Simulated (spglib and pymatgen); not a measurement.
**Dy3Ni7B2: one structure**

Data:

```
Dy3Ni7B2
1.0
    5.03962     0.00000     0.00000
   -2.51981     4.36444     0.00000
    0.00000     0.00000    14.15259
Dy Ni B
6 14 4
Direct
  0.66667   0.33333   0.96822
  0.33333   0.66667   0.03178
  0.33333   0.66667   0.46822
  0.66667   0.33333   0.53178
  0.33333   0.66667   0.25000
  0.66667   0.33333   0.75000
  0.66941   0.83470   0.85112
  0.33059   0.16530   0.14888
  0.83470   0.66941   0.35112
  0.16530   0.33059   0.64888
  0.16530   0.83470   0.85112
  0.83470   0.16530   0.14888
  0.33059   0.16530   0.35112
  0.66941   0.83470   0.64888
  0.16530   0.33059   0.85112
  0.83470   0.66941   0.14888
  0.83470   0.16530   0.35112
  0.16530   0.83470   0.64888
  0.00000   0.00000   0.50000
  0.00000   0.00000   0.00000
  0.33333   0.66667   0.75000
  0.66667   0.33333   0.25000
  0.00000   0.00000   0.25000
  0.00000   0.00000   0.75000
```

Q: Find the space group, the conventional cell and the occupied Wyckoff positions.

A: Hexagonal, point group 6/mmm, Pearson symbol hP24; the primitive cell holds 24 atoms. Sites, in one of the equivalent choices of origin:

Space group P6₃/mmc (No. 194); a = b = 5.040 Å, c = 14.153 Å, α = β = 90.00°, γ = 120.00°

```tsv
atom	site	symmetry	x	y	z
Dy	4f	3m.	0.3333	0.6667	0.0318
Dy	2c	-6m2	0.3333	0.6667	0.2500
Ni	12k	.m.	0.3306	0.1653	0.1489
Ni	2a	-3m.	0.0000	0.0000	0.0000
B	2d	-6m2	0.6667	0.3333	0.2500
B	2b	-6m2	0.0000	0.0000	0.2500
```

Structure: Materials Project mp-18399, relaxed with DFT. Analysis: spglib and pymatgen, 0.01 Å.
